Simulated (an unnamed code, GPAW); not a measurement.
# Optical response of NaTaO2 (model structure), part 2 of 3

Aim: the dielectric function of NaTaO2 (model structure), and the optical constants that follow from it. The structure is a model built here, which may or may not match a known phase. It was built so: All Li replaced by Na and V replaced by Ta in the R-3m structure of LiVO2. The cell is first relaxed with the unnamed code.

GPAW 26.7.0; DFT, revPBE, plane-wave PAW (GPAW data sets), scalar-relativistic, RPA, optical limit.

So far: The starting structure; Relaxation.

### 3. Ground state

The self-consistent density comes first; it also tells whether there is a gap, which decides the occupations and the need for a Drude term.

This step: DFT, revPBE, plane-wave PAW (GPAW data sets), scalar-relativistic, ground state (GPAW 26.7.0).

gs.py

```python
from ase import Atoms
from ase.dft.bandgap import bandgap
from gpaw import GPAW, PW, FermiDirac

atoms = Atoms(['Ta', 'Na', 'O', 'O'],
              cell=[[1.476067874886, 0.852208183010, 6.056691099000],
                    [-1.476067874886, 0.852208183010, 6.056691099000],
                    [0.000000000000, -1.704416371713, 6.056691098199]],
              scaled_positions=[[0.500000000000, 0.500000000000, 0.500000000000],
                                [0.000000000000, 0.000000000000, 0.000000000000],
                                [0.756892086400, 0.756892086400, 0.756892086400],
                                [0.243107913600, 0.243107913600, 0.243107913600]],
              pbc=[True, True, True])
atoms.calc = GPAW(mode=PW(450), xc='revPBE', kpts={'size': (9, 9, 9), 'gamma': True},
                  occupations=FermiDirac(0.05), maxiter=150, txt='gs.txt')
print('energy (eV)', atoms.get_potential_energy())
print('Fermi level (eV)', atoms.calc.get_fermi_level())
print('valence electrons', atoms.calc.get_number_of_electrons())
print('gap (eV)', bandgap(atoms.calc, output=None)[0])
print('direct gap (eV)', bandgap(atoms.calc, direct=True, output=None)[0])
atoms.calc.write('gs.gpw')
```

On the command line:

```bash
> OMP_NUM_THREADS=1 python gs.py
```

Numbers of over 12 decimals in the logs are rounded to 6 here.

Log:

```text
__  _  _
 | _ |_)|_||  |
 |__||  | ||/\| - 26.7.0

Versions:
  Python: 3.12.14
  ASE:    3.29.0
  Numpy:  2.5.5
  Scipy:  1.18.1
  Libxc:  7.0.0

Input parameters:
  mode=PW(ecut=450.000000),
  kpts=MonkhorstPack(size=(9, 9, 9), gamma=True),
  maxiter=150,
  occupations=Occupations(name='fermi-dirac', width=0.05, fixmagmom=False),
  xc=XC(name='revPBE')

Diagonalizing LCAO Hamiltonian
Converting LCAO to pw mode

       O

       Ta

       O

       Na

Atoms  # Å, Bohr magnetons
|   | symbol |         x |         y |         z |    initial magnetic moments |
| 0 |     Ta |  0.000000 | -0.000000 |  9.085037 | ( 0.0000,  0.0000,  0.0000) |
| 1 |     Na |  0.000000 |  0.000000 |  0.000000 | ( 0.0000,  0.0000,  0.0000) |
| 2 |      O |  0.000000 | -0.000000 | 13.752785 | ( 0.0000,  0.0000,  0.0000) |
| 3 |      O | -0.000000 | -0.000000 |  4.417289 | ( 0.0000,  0.0000,  0.0000) |

Unit cell  # Å
| periodic |         x |         y |        z |  lengths |    angles |
|      yes |  1.476068 |  0.852208 | 6.056691 | 6.291943 | 27.135681 |
|      yes | -1.476068 |  0.852208 | 6.056691 | 6.291943 | 27.135681 |
|      yes |  0.000000 | -1.704416 | 6.056691 | 6.291943 | 27.135681 |

Number of symmetries: 12
Symmetry operations  # r_c * U_cc + t_c -> r_c
|    | kind |            matrix            |
|  0 |  E   |  1, 0, 0,  0, 1, 0,  0, 0, 1 |
|  1 |  σ   |  1, 0, 0,  0, 0, 1,  0, 1, 0 |
|  2 |  σ   |  0, 1, 0,  1, 0, 0,  0, 0, 1 |
|  3 |  C3  |  0, 1, 0,  0, 0, 1,  1, 0, 0 |
|  4 |  C3  |  0, 0, 1,  1, 0, 0,  0, 1, 0 |
|  5 |  σ   |  0, 0, 1,  0, 1, 0,  1, 0, 0 |
|  6 |  C2  |  0, 0,-1,  0,-1, 0, -1, 0, 0 |
|  7 |  S6  |  0, 0,-1, -1, 0, 0,  0,-1, 0 |
|  8 |  S6  |  0,-1, 0,  0, 0,-1, -1, 0, 0 |
|  9 |  C2  |  0,-1, 0, -1, 0, 0,  0, 0,-1 |
| 10 |  C2  | -1, 0, 0,  0, 0,-1,  0,-1, 0 |
| 11 |  i   | -1, 0, 0,  0,-1, 0,  0, 0,-1 |

BZ-sampling:
  Number of BZ points: 729
  Number of IBZ points: 85

  Monkhorst-Pack size: [9, 9, 9]
  Monkhorst-Pack shift: [0, 0, 0]

K-points  # in reciprocal-cell coordinates
|     |                                coordinates |     weight |
|   0 | (  0.00000000,   0.00000000,   0.00000000) | 0.00137174 |
|   1 | (  0.11111111,   0.00000000,  -0.11111111) | 0.00823045 |
|   2 | (  0.11111111,   0.00000000,   0.00000000) | 0.00823045 |
|   3 | (  0.11111111,   0.11111111,  -0.11111111) | 0.00823045 |
|   4 | (  0.11111111,   0.11111111,   0.00000000) | 0.00823045 |
|   5 | (  0.11111111,   0.11111111,   0.11111111) | 0.00274348 |
|   6 | (  0.22222222,  -0.11111111,  -0.11111111) | 0.00823045 |
|   7 | (  0.22222222,   0.00000000,  -0.22222222) | 0.00823045 |
|   8 | (  0.22222222,   0.00000000,  -0.11111111) | 0.01646091 |
|   9 | (  0.22222222,   0.00000000,   0.00000000) | 0.00823045 |
| ... |                                            |            |
|  84 | (  0.44444444,   0.44444444,   0.44444444) | 0.00274348 |

Plane wave coefficients: 1000
Cutoff: 450.000000 eV

Spin-components: 1 (collinear spins)
Bands:           24
Projectors:      21
Spin-degeneracy: 2
Datatype:        complex128

Parallelization:
  kpt:    1
  domain: 1
  band:   1

Density:
  Valence electrons: 32.0
  Components: 1
  Grid points: [32 32 32]
  Charge: 0.0  # |e|

Potential:
  Grid points: [32 32 32]

species:
  Ta:
    name:    Tantalum
    id:
    Z:       73.0
    valence: 13
    core:    60
    charge:  0.0  # [|e|]
    compensation charges:
      type: gauss
      rc: 0.42  # [Å]
      lmax: 2
    cutoffs:
      filter: 2.36  # [Å]
      core: 3.45  # [Å]
    projectors
    | kind |    occ | energy [eV] | rcut [Å] |
    |   5s |  2.000 |     -72.760 |    1.365 |
    |   6s |  2.000 |      -5.377 |    1.365 |
    |   5p |  6.000 |     -39.398 |    1.349 |
    |   6p |  0.000 |      -1.371 |    1.349 |
    |   5d |  3.000 |      -3.553 |    1.307 |
    |    d |        |      23.658 |    1.307 |

    Using partial waves for Ta as LCAO basis

  Na:
    name:    Sodium
    id:
    Z:       11.0
    valence: 7
    core:    4
    charge:  0.0  # [|e|]
    compensation charges:
      type: gauss
      rc: 0.37  # [Å]
      lmax: 2
    cutoffs:
      filter: 2.17  # [Å]
      core: 2.59  # [Å]
    projectors
    | kind |    occ | energy [eV] | rcut [Å] |
    |   3s |  1.000 |      -2.712 |    1.201 |
    |   2p |  6.000 |     -28.657 |    1.217 |
    |   3p |  0.000 |      -0.765 |    1.217 |
    |    s |        |      24.499 |    1.201 |
    |    d |        |       0.000 |    1.238 |

    Using partial waves for Na as LCAO basis

  O:
    name:    Oxygen
    id:
    Z:       8.0
    valence: 6
    core:    2
    charge:  0.0  # [|e|]
    compensation charges:
      type: gauss
      rc: 0.21  # [Å]
      lmax: 2
    cutoffs:
      filter: 1.17  # [Å]
      core: 0.83  # [Å]
    projectors
    | kind |    occ | energy [eV] | rcut [Å] |
    |   2s |  2.000 |     -23.998 |    0.688 |
    |   2p |  4.000 |      -8.969 |    0.598 |
    |    s |        |       3.214 |    0.688 |
    |    p |        |      18.243 |    0.598 |
    |    d |        |       0.000 |    0.619 |

    Using partial waves for O as LCAO basis

Reference energy: -432687.339086  # eV

eigensolver:
  PPCG
  Converge bands: occupied
  niter=2

density mixing:
  MSR1-Mixer
  Pratt-step length: 0.05
  Maximum mixing coefficient: 0.75
  Old densities: 10
  SVD Regularization: 0.005
  Good broyden scale: 1.0
  Trust region scale: 1.0
  Backstep threshold: 4.0
  History deletion threshold: 6.0
  Fourier metric: weight=20.0, sigma=0.015

occupation numbers:
  Fermi-Dirac:
    width: 0.0500  # eV

poisson solver:
  ecut: 3600.000000  # eV

xc functional:
  name: revPBE with 2 nearest neighbor stencil

convergence criteria:
- Maximum [total energy] change in last 3 cyles: 0.0005 eV / valence electron
- Maximum integral of absolute [dens]ity change: 0.0001 electrons / valence electron
- Maximum integral of absolute [eigenst]ate change: 4e-08 eV^2 / valence electron
maximum number of iterations: 150

SCF iterations
|iter     |      energy | eigst |  dens |
|iter:   1||  -28.747916 | -0.07 |       |
|iter:   2||  -27.980679 | -1.99 | -1.00 |
|iter:   3||  -26.374088 | -0.94 | -1.06 |
|iter:   4||  -26.353194 | -2.35 | -1.58 |
|iter:   5||  -26.361222 | -2.77 | -1.78 |
|iter:   6||  -26.362513c| -3.76 | -2.33 |
|iter:   7||  -26.362786c| -4.96 | -2.98 |
|iter:   8||  -26.362816c| -6.49 | -3.59 |
|iter:   9||  -26.362821c| -6.96 | -4.06c|
|iter:  10||  -26.362821c| -8.32c| -4.92c|

Converged in 10 steps
Energy contributions relative to reference atoms: (reference = -432687.339086)

Energy contributions:
  Kinetic:          16.312015
  Coulomb:         -16.069421
  Zero:             -0.247014
  External:          0.000000
  Xc:              -26.354489
  Entropy:          -0.007826
  Spinorbit:         0.000000
  ----------------------------
  Free energy:     -26.366734
  Extrapolated:    -26.362821

dipole moment: (-0.000000, 0.000000, -16.828403)  # |e|*Ang

Fermi level: 8.882
Eigenvalues  # (at kpt = [0.000, 0.000, 0.000])
| band index |      eig [eV] | occ [0-2] |
|          0 |       -60.032 |     2.000 |
|        ... |               |           |
|          8 |       -10.550 |     2.000 |
|          9 |         0.614 |     2.000 |
|         10 |         3.669 |     2.000 |
|         11 |         3.669 |     2.000 |
|         12 |         4.291 |     2.000 |
|         13 |         5.415 |     2.000 |
|         14 |         5.415 |     2.000 |
|         15 |         7.958 |     2.000 |
|         16 |         9.529 |     0.000 |
|         17 |         9.529 |     0.000 |
|         18 |        10.584 |     0.000 |
|         19 |        12.926 |     0.000 |
|         20 |        12.926 |     0.000 |
|         21 |        14.820 |     0.000 |
|         22 |        15.211 |     0.000 |
|         23 |        21.241 |     0.000 |

No gap
No difference between direct/indirect transitions

--- standard output ---
energy (eV) -26.362821
Fermi level (eV) 8.882013
valence electrons 32.0
gap (eV) 0.0
direct gap (eV) 0.0
```

Read-outs, printed or worked out from the files:

* energy: -26.36 eV
* Fermi energy: 8.882 eV
* electrons: 32

There are states at the Fermi level within the smearing, so the occupations stay smeared and the carriers get a Drude term.

### 4. Bands for the response

At the fixed density, many empty bands are solved on the mesh of the response, since the spectrum sums over them.

This step: DFT, revPBE, plane-wave PAW (GPAW data sets), scalar-relativistic, bands at fixed density (GPAW 26.7.0).

nscf.py

```python
from ase.dft.bandgap import bandgap
from gpaw import GPAW, FermiDirac

calc = GPAW('gs.gpw').fixed_density(kpts={'size': (12, 12, 12), 'gamma': True}, nbands=46, convergence={'bands': 40},
                                    occupations=FermiDirac(0.05), txt='nscf.txt')
print('gap (eV)', bandgap(calc, output=None)[0])
print('direct gap (eV)', bandgap(calc, direct=True, output=None)[0])
print('top band over the Fermi level (eV)', min(calc.get_eigenvalues(kpt=k)[39] for k in range(len(calc.get_ibz_k_points()))) - calc.get_fermi_level())
calc.write('full.gpw', mode='all')
```

On the command line:

```bash
> OMP_NUM_THREADS=1 python nscf.py
```

Log:

```text
Diagonalizing LCAO Hamiltonian
Converting LCAO to pw mode
convergence criteria:
- Maximum integral of absolute [eigenst]ate change: 4e-08 eV^2 / valence electron
maximum number of iterations: 150

SCF iterations
|iter     |      energy | eigst |  dens |
|iter:   1||             | +3.07 |       |
|iter:   2||             | +1.77 |       |
|iter:   3||             | +0.78 |       |
|iter:   4||             | -0.32 |       |
|iter:   5||             | -1.28 |       |
|iter:   6||             | -2.39 |       |
|iter:   7||             | -3.31 |       |
|iter:   8||             | -4.41 |       |
|iter:   9||             | -5.32 |       |
|iter:  10||             | -6.39 |       |
|iter:  11||             | -7.17 |       |
|iter:  12||             | -7.80c|       |
SCF steps: 12
  __  _  _
 | _ |_)|_||  |
 |__||  | ||/\| - 26.7.0

Versions:
  Python: 3.12.14
  ASE:    3.29.0
  Numpy:  2.5.5
  Scipy:  1.18.1
  Libxc:  7.0.0

Input parameters:
  mode=PW(ecut=450.000000),
  convergence={'bands': 40},
  gpts=array([32, 32, 32]),
  kpts=MonkhorstPack(size=(12, 12, 12), gamma=True),
  maxiter=150,
  nbands=46,
  occupations=Occupations(name='fermi-dirac', width=0.05, fixmagmom=False),
  parallel={},
  xc=XC(name='revPBE')

--- standard output ---
gap (eV) 0.0
direct gap (eV) 0.0
top band over the Fermi level (eV) 27.347995
```

(Continued in part 3 of 3.)

[Machine, clock and banner lines and Python warnings are left out of the logs.]

[Logs are printed without paths, hosts, clocks, repeated set-up lines and the standing remarks that a program may print on its own settings, such as how far it seeks lower states.]

[Hosts, paths, dates, database ids (printed as entryN), source tags and the programs' standing remarks are cut or masked in the printed files.]
